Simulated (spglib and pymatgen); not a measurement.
Space group Fm-3m (No. 225); a = b = c = 6.2858 Å, α = β = γ = 90.00°

```json
[
 {"atom": "Ho", "site": "4a", "symmetry": "m-3m", "x": "0.0000", "y": "0.0000", "z": "0.0000"},
 {"atom": "Bi", "site": "4b", "symmetry": "m-3m", "x": "0.5000", "y": "0.5000", "z": "0.5000"}
]
```

Task: List all atoms of the conventional cell.

Result: 8 atoms, in fractional coordinates:

| atom | x | y | z |
|---|---|---|---|
| Ho | 0.0000 | 0.0000 | 0.0000 |
| Ho | 0.0000 | 0.5000 | 0.5000 |
| Ho | 0.5000 | 0.0000 | 0.5000 |
| Ho | 0.5000 | 0.5000 | 0.0000 |
| Bi | 0.0000 | 0.0000 | 0.5000 |
| Bi | 0.0000 | 0.5000 | 0.0000 |
| Bi | 0.5000 | 0.0000 | 0.0000 |
| Bi | 0.5000 | 0.5000 | 0.5000 |

The structure is the DFT-relaxed one (GGA, GGA+U or r2SCAN) of Materials Project entry mp-22866. (spglib and pymatgen; tolerance 0.01 Å.)
